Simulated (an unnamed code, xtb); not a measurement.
One start relaxed at several levels (xtb for GFN2-xTB, else the unnamed code in def2-TZVP with def2 ECPs; the unnamed code runs restricted): [ZrF2(CH3)]+, start shape: T-shaped, trans F/F.

```xyz
7

Zr     0.0816    -1.1375     1.0441
F      0.7765     0.3355     2.5946
F     -0.6133    -2.6105    -0.5064
C     -0.0468     0.6523    -0.5988
H      0.2515     1.5931    -0.1360
H      0.6202     0.4302    -1.4317
H     -1.0697     0.7368    -0.9656
```
Charge +1, spin multiplicity 1.

The start has about Cs symmetry, which a relaxation tends to keep; saddle points are then followed down their imaginary modes, and whether a run stops on one can hang on numerical noise. Bonds are judged by distance (1.2 times the sum of covalent radii, 1.32 for bridging hydrogen, 1.5 where pieces are held stiffly; atoms across a flat four-ring of two O, N, S or halogen bridges, and doubly bridged s-block atoms, are not joined).

```tsv
level	first stationary point	lowering from it (kcal/mol)	final structure	point group	C–Zr bonds (Å)	F–Zr bonds (Å)	C–H bonds (Å)	lowest mode (cm⁻¹)	rough cost (core-s, shared machine)
GFN2-xTB	first-order saddle, 99i cm⁻¹	5.2	same bonds, pyramidal, angles summing to 302°	Cs	2.206	1.843	1.111 to 1.126	75	-
PBE0-D3(BJ)	saddle of order 2, 147i, 52i cm⁻¹	6.4	…	Cs	…	…	…	68	400
```

Task: Estimate the withheld PBE0-D3(BJ) entries.

Result: 
- PBE0-D3(BJ), final structure: same bonds, pyramidal, angles summing to 319°
- PBE0-D3(BJ), C–Zr bonds (Å): 2.126
- PBE0-D3(BJ), F–Zr bonds (Å): 1.841
- PBE0-D3(BJ), C–H bonds (Å): 1.098 to 1.099
